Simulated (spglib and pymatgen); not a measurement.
# HfCo3B2 structure problem

```yaml
crystal:
  lattice:
    - [4.76532, 0.00000, 0.00000]
    - [-2.38266, 4.12689, 0.00000]
    - [0.00000, 0.00000, 3.00897]
  atoms:
    - { symbol: Hf, position: [0.00000, 0.00000, 0.00000] }
    - { symbol: Co, position: [0.50000, 0.50000, 0.50000] }
    - { symbol: Co, position: [0.00000, 0.50000, 0.50000] }
    - { symbol: Co, position: [0.50000, 0.00000, 0.50000] }
    - { symbol: B, position: [0.66667, 0.33333, 0.00000] }
    - { symbol: B, position: [0.33333, 0.66667, 0.00000] }
```

### Question
Write the same structure as an XYZ file.

### Answer

```xyz
6
Lattice="4.7653 0.0000 0.0000 -2.3827 4.1269 0.0000 0.0000 0.0000 3.0090" Properties=species:S:1:pos:R:3 pbc="T T T"
Hf     0.0000     0.0000     0.0000
Co     1.1913     2.0634     1.5045
Co    -1.1913     2.0634     1.5045
Co     2.3827     0.0000     1.5045
B      2.3827     1.3756     0.0000
B      0.0000     2.7513     0.0000
```

The structure is the DFT-relaxed one (GGA, GGA+U or r2SCAN) of Materials Project entry mp-7804. By spglib and pymatgen, symprec 0.01 Å.
